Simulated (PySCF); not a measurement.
Gas-phase reaction: CO + N2O ⇌ CO2 + 2 N

Computed with PySCF (xtb for GFN2) and rigid-rotor harmonic-oscillator thermochemistry at 1 bar. Table values come from the NASA 1993 polynomials. † marks an energy on the PBE0/def2-TZVP geometry and frequencies; other levels use their own. CCSD(T) freezes the core. Open shells (unrestricted): N (multiplicity 4); the rest are closed-shell singlets. GFN2 has no spin-polarisation term. B3LYP is the form with VWN-RPA correlation. CCSD(T) isn't extrapolated to the basis-set limit.

```csv
level,"ΔH°(298 K), kJ"
table,580.8
B3LYP/def2-TZVP†,590.5
CCSD(T)/def2-TZVPP†,530.5
GFN2-xTB,(withheld)
HF/def2-TZVP†,53.1
M06-2X/def2-TZVP†,(withheld)
PBE/def2-SVP,(withheld)
PBE/def2-TZVP†,672.9
PBE0/def2-QZVP†,576.1
PBE0/def2-SVP†,571.3
LDA/def2-TZVP†,(withheld)
ωB97M-V/def2-TZVP†,584.1
```

**Question.** What belongs in the gaps?

**Answer.** 
- GFN2-xTB, ΔH°(298 K), kJ: 1163.2
- M06-2X/def2-TZVP†, ΔH°(298 K), kJ: 569.0
- PBE/def2-SVP, ΔH°(298 K), kJ: 679.7
- LDA/def2-TZVP†, ΔH°(298 K), kJ: 774.2
